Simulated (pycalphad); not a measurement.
All values are pycalphad results on the COST 507 light-alloy database (1999) (1 atm), not direct measurements. These are 1990s assessments: newer ones move some temperatures and phases. Amounts are mole fractions of atoms.

**Question.** Give the equilibrium state of W-36.41Al (wt.%) at 1277 °C.

**Answer.** AL4W, fraction 0.994, with 37.0 Al wt.%; bcc, fraction 0.006, with 2.6 Al wt.%.

**Question.** Give the equilibrium state of W-36.41Al (wt.%) at 1477 °C.

**Answer.** liquid, fraction 0.959, with 37.2 Al wt.%; AL2W, fraction 0.041, with 22.7 Al wt.%.

Database names, with the compositions (at.%) that they take in these runs: AL2W: Al 67 W 33; AL4W: Al 80 W 20.
